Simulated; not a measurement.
composition Si15As, cell Si60As4, brought to this temperature after a much hotter stage [in the run: it was liquid; mean temperature 2109 K (target 2090 K); density 2.55 g/cm³, volume +6 % from the start cell's; one k-point, which a denser mesh shifts by 0.1 GPa in pressure and 0.09 eV/Å in forces]. The solute's share, one atom in sixteen, is far above doping levels in devices.

Sketch as numbers the mass-weighted velocity spectrum (vibrational or phonon density of states, unit area over THz) that PBE gives.


```csv
f (THz),total,As,Si
0.3,0.21,0.019,0.19
1.3,0.16,0.012,0.14
2.2,0.11,0.007,0.10
3.1,0.085,0.006,0.079
4.0,0.075,0.004,0.071
5.0,0.071,0.003,0.068
5.9,0.066,0.002,0.064
6.8,0.064,0.002,0.063
7.7,0.057,0.001,0.056
8.7,0.049,0.001,0.048
9.6,0.041,0.000,0.040
10.5,0.032,0.000,0.032
11.4,0.023,0.000,0.022
12.4,0.017,0.000,0.017
13.3,0.013,0.000,0.013
14.2,0.009,0.000,0.009
15.1,0.007,0.000,0.007
16.1,0.005,0.000,0.005
17.0,0.004,0.000,0.004
17.9,0.003,0.000,0.003
18.8,0.002,0.000,0.002
19.8,0.002,0.000,0.002
20.7,0.001,0.000,0.001
21.6,0.001,0.000,0.001
22.5,0.001,0.000,0.001
```
Each row is the mean over a bin 0.9 THz wide; the run resolves 0.5 THz.
